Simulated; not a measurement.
The crystal is ZrSe2 (1T monolayer).

The cell holds 3 atoms: 1 Zr and 2 Se. Cell: a = 3.764 Å, b = 3.764 Å, c = 29.600 Å, α = 90.0°, β = 90.0°, γ = 120.0°. Vacuum lies along c.

```
Zr Se
1.0
     3.76366    0.00000    0.00000
    -1.88183    3.25942    0.00000
     0.00000    0.00000   29.60000
Zr Se
1 2
Direct
  0.00000 0.00000 0.50000
  0.33333 0.66667 0.55365
  0.66667 0.33333 0.44635
```

The structure was relaxed with PBE-D3(BJ). In the band run's own cell and settings the largest force is 0.08 eV/Å. The runs that relaxed it are not among those shown.

Gaps computed with an electronic-structure code without a self-energy: PBE 0.40 eV and HSE06 1.06 eV.

Question: Estimate the G0W0@PBE gap with 6×6×1 mesh, 535 empty bands, screening to 75 eV, PAW set soft_1 files.

About 1.20 eV: on its mesh the run moves the gap from 0.40 eV by +0.80 eV. Among the scalar-relativistic levels given, HSE06 is nearest (−0.14 eV). Bands and cutoff are finite, so the gap is not at the basis limit. The miss can reach some tenths of an eV and take either sign; the mesh is an error of its own. The mesh in the plane is coarse for a sheet; gap and any exciton binding can still move on denser ones. The many-body steps are scalar-relativistic: spin-orbit coupling is not in them.

Measured cost of this study's runs, whether or not they are used above (ZrSe2, 3 atoms, k-mesh 6×6×1, cutoff 420 eV), all on 4 threads of Arm Neoverse V2, shared host:

| run | level | empty bands | screening cutoff | frequencies | wall time |
| --- | --- | --- | --- | --- | --- |
| SCF and bands | PBE | – | – | – | 3.6 s |
| G0W0 | PBE | 535 | 75 eV | contour deformation | 3.9 min |
| SCF and bands | HSE06 | – | – | – | 76 s |

[Paths, hosts, dates, memory and timing lines, banners, echoed tables and standing remarks are left out of the program output.]

[Logs are printed without paths, hosts, clocks, repeated set-up lines and the standing remarks that a program may print on its own settings, such as how far it seeks lower states.]

[Runs of the session that timed out or met a known fault of the program may be left out.]

[Cells called generated may have been cut or substituted from an entry of the Crystallography Open Database or the Materials Project.]

[Hosts, paths, dates, database ids (printed as entryN), source tags and the programs' standing remarks are cut or masked in the printed files.]
